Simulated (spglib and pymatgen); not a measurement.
## SrIn₄Ir: a form to analyse

An unreduced description of a crystal follows.

```xyz
12
Lattice="8.7088 4.3518 7.6917 0.0000 4.3518 0.0000 -8.7088 4.3518 0.0000" Properties=species:S:1:pos:R:3 pbc="T T T"
In     0.1263     7.4706     4.6503
In     3.8984     9.6465     7.0189
In     0.7085     9.6465     7.0189
In    -3.6458     5.2947     2.2816
In     4.4807     3.1188     4.6503
In     2.3035     5.2947     4.1974
In    -0.4560     5.2947     2.2816
In    -2.0509     9.6465     5.1031
Ir     2.3035     7.4706     6.1086
Ir    -2.0509     7.4706     3.1919
Sr    -6.4053     7.4706     1.6160
Sr     6.6578     7.4706     7.6846
```

Question: Find the space group, the conventional cell and the occupied Wyckoff positions.

Answer: Orthorhombic, point group mmm, Pearson symbol oP12; the primitive cell holds 12 atoms. Sites, in one of the equivalent choices of origin:

Space group Pmma (No. 51); a = 8.7088 Å, b = 4.3518 Å, c = 7.6917 Å, α = β = γ = 90.00°

```json
[
 {"atom": "Sr", "site": "2e", "symmetry": "mm2", "x": "0.2500", "y": "0.0000", "z": "0.3945"},
 {"atom": "In", "site": "4j", "symmetry": ".m.", "x": "0.0669", "y": "0.5000", "z": "0.6921"},
 {"atom": "In", "site": "2f", "symmetry": "mm2", "x": "0.2500", "y": "0.5000", "z": "0.0589"},
 {"atom": "In", "site": "2a", "symmetry": ".2/m.", "x": "0.0000", "y": "0.0000", "z": "0.0000"},
 {"atom": "Ir", "site": "2e", "symmetry": "mm2", "x": "0.7500", "y": "0.0000", "z": "0.1896"}
]
```

The structure is the DFT-relaxed one (GGA, GGA+U or r2SCAN) of Materials Project entry mp-21901. (spglib and pymatgen; tolerance 0.01 Å.)
